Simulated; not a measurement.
Input (B3LYP/LANL2DZ): The .json file is the Basis Set Exchange's LANL2DZ.

Input for the program:
```yaml
crystal:
  periodic: [false, false, false]
  atoms:
    - {symbol: Hf, position_ang: [0.65841400, -0.29782900, 0.12967900]}
    - {symbol: O, position_ang: [1.50496600, -0.03188700, -1.37510300]}
    - {symbol: Br, position_ang: [-1.69844300, 0.61996600, 0.04754100]}
basis:
  gaussian:
    orbitals: LANL2DZ.json
hamiltonian:
  xc: {name: B3LYP}
magnetization: {spin_polarized: true, initial_magnetization: 1}
relax: {f_tol: 0.003, max_steps: 120}
```

From the output:

```
reference -3738.00683225 eV, -137.3692173732 hartree; 14, 13 occupied and 25, 26 virtual orbitals, 610 factors
relax step   4: F+E_penalty+E_count = -3738.00660345 eV  Δ(F+E_penalty+E_count) = -2.477e-4 eV  max|allowed force component| = 3.147e-2 eV/Å  Δτ_max = 0.0053 Å  (31 SCF iters, accepted)
these checks for a lower state are left out or cut short: starts, cluster_reference, orbital_swaps, neighbouring_geometries, increment
integrals: 0.01 GiB planned
610 factors; integrals over basis functions are off by at most 2.4e-5 eV
mean field: 0.17 GiB planned
mean field -3738.00662847 eV, -137.3692098845 hartree, gradient 1.8e-5 eV, S^2 0.752000; 0 other end points of the search recorded, 0 dependent functions left out
the calculation of the forces begins
reference -3738.00685733 eV, -137.3692182947 hartree; 14, 13 occupied and 25, 26 virtual orbitals, 610 factors
relax step   5: F+E_penalty+E_count = -3738.00662847 eV  Δ(F+E_penalty+E_count) = -2.502e-5 eV  max|allowed force component| = 6.783e-3 eV/Å  Δτ_max = 0.0024 Å  (29 SCF iters, accepted)
these checks for a lower state are left out or cut short: starts, cluster_reference, orbital_swaps, neighbouring_geometries, increment
integrals: 0.01 GiB planned
610 factors; integrals over basis functions are off by at most 2.4e-5 eV
mean field: 0.17 GiB planned
mean field -3738.00662964 eV, -137.3692099273 hartree, gradient 2.2e-5 eV, S^2 0.752001; 0 other end points of the search recorded, 0 dependent functions left out
the calculation of the forces begins
reference -3738.00685849 eV, -137.3692183375 hartree; 14, 13 occupied and 25, 26 virtual orbitals, 610 factors
relax step   6: F+E_penalty+E_count = -3738.00662964 eV  Δ(F+E_penalty+E_count) = -1.164e-6 eV  max|allowed force component| = 1.007e-3 eV/Å  Δτ_max = 0.0002 Å  (24 SCF iters, accepted)
integrals: 0.01 GiB planned
610 factors; integrals over basis functions are off by at most 2.4e-5 eV
mean field: 0.17 GiB planned
mean field evaluation 64: about -3504.3832 eV, gradient 1.5e2 eV
mean field -3738.00662964 eV, -137.3692099273 hartree, gradient 2.2e-5 eV, S^2 0.752001; 3 other end points of the search recorded, 0 dependent functions left out
the calculation of the forces begins
reference -3738.00685849 eV, -137.3692183375 hartree; 14, 13 occupied and 25, 26 virtual orbitals, 610 factors
Total energy: -3738.00685849 eV, -137.3692183375 hartree
Atom 0 at     0.666198    -0.304001     0.138042 Å, force    -0.001007     0.000014     0.000939 eV/Å
Atom 1 at     1.499183    -0.028548    -1.378105 Å, force     0.000473     0.000185    -0.000934 eV/Å
Atom 2 at    -1.700443     0.622799     0.042180 Å, force     0.000534    -0.000199    -0.000004 eV/Å
Dipole moment:     0.307076    -0.451496     0.865726 e Å
```

The geometry given is a B3LYP-D3(BJ)/def2-TZVP minimum.
